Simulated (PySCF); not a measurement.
Gas-phase reaction: C4H10 (n-butane) + 2 CH3CHO (ethanal) → 2 CH3OCH3 + C4H6 (butadiene)

Computed with PySCF and rigid-rotor harmonic-oscillator thermochemistry at 1 bar. The comparison is the NASA 1993 polynomial table, which mixes measured and estimated data. S°(298 K) at PBE0/def2-TZVP differs from the NASA 1993 table for C4H10 (n-butane) (-9 J/mol/K); whether the harmonic model or the table's entry is off was not settled. † marks an energy on the PBE0/def2-TZVP geometry and frequencies; other levels use their own. MP2 and CCSD(T) freeze the core. 6-31G* has spherical d functions here. All species are closed-shell singlets. B3LYP is the form with VWN-RPA correlation. MP2 isn't extrapolated to the basis-set limit; its ΔH°(298 K) is 246.1 kJ in def2-SVP and 214.3 kJ in def2-TZVPP. CCSD(T) isn't extrapolated to the basis-set limit. The harmonic model lacks anharmonicity and excited electronic states, which grow with temperature; levels with a mode under 35 cm⁻¹ are left out. Internal rotation in C4H10 (n-butane), CH3CHO (ethanal), CH3OCH3, C4H6 (butadiene) is treated as a harmonic vibration of one conformer, which makes the entropy rough.

```json
[
 {"level": "table", "ΔH°(298 K), kJ": "199.9", "minus table": "-", "ΔG°(2500 K), kJ": "245.6"},
 {"level": "B3LYP/6-31G*", "ΔH°(298 K), kJ": "202.7", "minus table": "2.8", "ΔG°(2500 K), kJ": "258.7"},
 {"level": "CCSD(T)/def2-SVP†", "ΔH°(298 K), kJ": "228.5", "minus table": "28.6", "ΔG°(2500 K), kJ": "282.2"},
 {"level": "HF/def2-TZVP†", "ΔH°(298 K), kJ": "200.5", "minus table": "0.6", "ΔG°(2500 K), kJ": "254.2"},
 {"level": "M06-2X/def2-TZVP†", "ΔH°(298 K), kJ": "184.7", "minus table": "-15.2", "ΔG°(2500 K), kJ": "238.4"},
 {"level": "MP2/def2-SVP†", "ΔH°(298 K), kJ": "246.1", "minus table": "46.2", "ΔG°(2500 K), kJ": "299.8"},
 {"level": "PBE/def2-SVP", "ΔH°(298 K), kJ": "214.2", "minus table": "14.3", "ΔG°(2500 K), kJ": "273.3"},
 {"level": "PBE0/def2-SVP†", "ΔH°(298 K), kJ": "219.4", "minus table": "19.5", "ΔG°(2500 K), kJ": "273.1"},
 {"level": "r2SCAN/def2-TZVP†", "ΔH°(298 K), kJ": "206.2", "minus table": "6.3", "ΔG°(2500 K), kJ": "259.9"},
 {"level": "LDA/def2-TZVP†", "ΔH°(298 K), kJ": "195.8", "minus table": "-4.1", "ΔG°(2500 K), kJ": "249.5"},
 {"level": "ωB97M-V/def2-TZVP†", "ΔH°(298 K), kJ": "209.5", "minus table": "9.6", "ΔG°(2500 K), kJ": "263.2"}
]
```
